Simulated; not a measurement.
# Armchair ribbons of C (graphene), H-ended edges, N mod 3 = 1: gap against width

Calculation: PBE (plane waves to 420 eV, PAW).

Model cells with vacuum, atoms relaxed in the symmetry of the start, period relaxed; no spin polarisation, no spin-orbit coupling. N counts the dimer lines; w is the distance of the outer atoms as cut. All 6 runs at hand. Cells whose bonds changed on relaxing and cells without a resolved gap are not counted.

```
cell   w (Å)  Kohn-Sham gap (eV)   fit  residual
-----  -----  ------------------  ----  --------
C8H4    3.70                2.46  2.42      0.04
C14H4   7.40                1.56  1.56      0.00
C26H4  14.80                0.87  0.91     -0.04
C38H4  22.20                0.60  0.64     -0.04
C50H4  29.60                0.46  0.50     -0.04
```

Least squares on these 5 rows with b/(w + 3 Å) gives b = 16.24; the standard error (residuals over rows less coefficients) is 0.040 eV. It is the least of the forms tried; the others: b/(w + 1 Å), 0.110 eV; a + b/w, 0.119 eV; a + b/w^1.5, 0.219 eV.

Question: One run of the series is withheld: C32H4, w (Å) 18.50. What does the fit predict for it, and what does the run give?

Answer: The fit gives 0.76 eV; the run gives 0.71 eV. The fit is high by 0.05 eV, within twice its standard error.
